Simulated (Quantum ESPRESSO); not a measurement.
# Converging the SCF threshold: InCl (Cm, 4 atoms in the cell)

```
CELL_PARAMETERS angstrom
      2.21234    -6.23860     0.00000
      2.21234     6.23860     0.00000
      0.00000     0.00000     4.55778
ATOMIC_POSITIONS crystal
  In 0.38638 0.61362 0.26107
  In 0.61362 0.38638 0.75010
  Cl 0.15554 0.84446 0.26590
  Cl 0.84446 0.15554 0.76590
```

Method: PBEsol, GBRV 1.5 ultrasoft (PBESOL) pseudopotentials (plane waves; Quantum ESPRESSO).

Base settings: ecutwfc = 40 Ry; ecutrho = 200 Ry; occupations = smearing; smearing = fd; degauss = 0.0036749 Ry; potentials = {In: in_pbesol_v1.4.uspp.F.UPF, Cl: cl_pbesol_v1.4.uspp.F.UPF}; K_POINTS = automatic 3 3 3 0 0 0; conv_thr = 1e-09 Ry; mixing_beta = 0.4.

The mesh stays at the base's, so the ladder's end is converged at best in this setting alone.

Only quantities that move along the ladder and can be compared are tabulated.

The count of work is k-points × plane waves × bands × iterations; it is no time. 

The starting cell comes from a database of computed structures (which also holds hypothetical and non-ambient phases and stackings), without a prior relaxation at this level. Its lattice was rescaled by up to half a per cent. One atom was moved a little off its site on purpose.

| conv_thr | free energy less the last step's (meV/atom) | pressure (GPa) | largest difference of a force vector from the last step's (eV/Å) | count of work / last |
|---|---|---|---|---|
| 0.0073 Ry | 1.04 | -3.89 | 0.964 | 0.27 |
| 0.00073 Ry | 0.46 | -2.03 | 0.566 | 0.33 |
| 7.3e-05 Ry | 0.02 | -2.47 | 0.037 | 0.40 |
| 7.3e-06 Ry | 0.01 | -2.64 | 0.069 | 0.47 |
| 7.3e-07 Ry | 0.00 | -2.83 | 0.004 | 0.53 |
| 7.3e-08 Ry | 0.00 | -2.67 | 0.001 | 0.60 |
| 7.3e-09 Ry | 0.00 | -2.69 | 0.000 | 0.67 |
| 1e-09 Ry | 0.00 | -2.70 | 0.000 | 0.73 |
| 7.3e-10 Ry | 0.00 | -2.70 | 0.000 | 0.73 |
| 7.3e-12 Ry | 0.00 | -2.69 | 0.000 | 0.87 |
| 7.3e-14 Ry | 0.00 | -2.69 | 0.000 | 1.0 |

Coarsest conv_thr that holds the free energy within 0.5 meV/atom of the last step, with all finer ones: 0.00073 Ry, at 0.33 of the last step's count of work; the step before is off by 1.0 meV/atom.

Coarsest conv_thr that holds the pressure within 0.5 GPa of the last step, with all finer ones: 7.3e-05 Ry, at 0.40 of the last step's count of work; the step before is off by 0.67 GPa.

Coarsest conv_thr that holds the forces within 0.01 eV/Å of the last step, with all finer ones: 7.3e-07 Ry; the step before is off by 0.069 eV/Å.
